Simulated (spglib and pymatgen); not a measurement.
Total pair distribution g(r) of the ideal crystal, all pairs weighted alike, broadened by a Gaussian of σ = 0.08 Å:

```
r (Å)  g(r)
-----  ----
1.8    0.00
1.9    0.01
2.0    0.20
2.1    1.78
2.2    4.21
2.3    3.31
2.4    1.18
2.5    0.21
2.6    0.01
2.7    0.00
2.8    0.00
2.9    0.00
3.0    0.05
3.1    0.21
3.2    0.43
3.3    0.71
3.4    1.49
3.5    2.72
3.6    2.75
3.7    2.08
3.8    1.47
3.9    0.76
4.0    0.73
4.1    1.21
4.2    1.78
4.3    1.72
4.4    1.03
4.5    0.64
4.6    0.54
4.7    0.48
4.8    0.36
4.9    0.41
5.0    0.42
5.1    0.40
5.2    0.49
5.3    0.70
5.4    1.11
5.5    1.62
5.6    1.56
5.7    1.32
5.8    0.91
5.9    0.53
6.0    0.58
```

Q: To which candidate does the pair distribution belong?
(A) NdP2, P2₁/c (No. 14), a = 4.0379 Å, b = 6.5869 Å, c = 10.1448 Å, α = γ = 90.00°, β = 105.37°
(B) Cu2P7, C2/m (No. 12), a = 12.6352 Å, b = 7.2323 Å, c = 14.6225 Å, α = γ = 90.00°, β = 107.55°
(C) Zn3P2, P4₂/nmc, origin choice 1 (No. 137), a = b = 8.0364 Å, c = 11.3200 Å, α = β = γ = 90.00°
(D) CsP7, Pbcm (No. 57), a = 9.3006 Å, b = 9.6935 Å, c = 9.7451 Å, α = β = γ = 90.00°

A: B, Cu2P7, C2/m (No. 12), a = 12.6352 Å, b = 7.2323 Å, c = 14.6225 Å, α = γ = 90.00°, β = 107.55°

Other candidates: NdP2, DFT-relaxed, Materials Project mp-1209849; CsP7, DFT-relaxed, Materials Project mp-1201790; Zn3P2, DFT-relaxed, Materials Project mp-2071.

The structure is the DFT-relaxed one (GGA, GGA+U or r2SCAN) of Materials Project entry mp-28034. By spglib and pymatgen, symprec 0.01 Å.
